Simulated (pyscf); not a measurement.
Optimised with ωB97X-D3(BJ)/def2-SVP in PySCF. Correlated levels are frozen-core, on RHF or UHF. ΔMP2 is the change of the MP2 total energy from the triple- to the quadruple-zeta basis.

Problem. What is the homolytic dissociation enthalpy (298 K, CCSD(T)/def2-TZVPP + ΔMP2(QZVPP)) of the Al–Ga bond of H₂Al–GaH₂ (SMILES [AlH2][GaH2]), to AlH₂• + GaH₂•?

Solution. Al–Ga to AlH₂• + GaH₂•: 64.8 kcal/mol. The radicals are drawn with the spin at the cut bond; how far it spreads was not checked. The CCSD(T) − MP2 part came from the unnamed code, without density fitting, on the same reference. The frozen core leaves the outer d or s,p core shells of the metals and heavy elements correlated in the MP2 and CC values, and def2-TZVPP describes them poorly, which can shift differences by a few kcal/mol. Elements up to Kr have no core potential and no relativistic terms here.
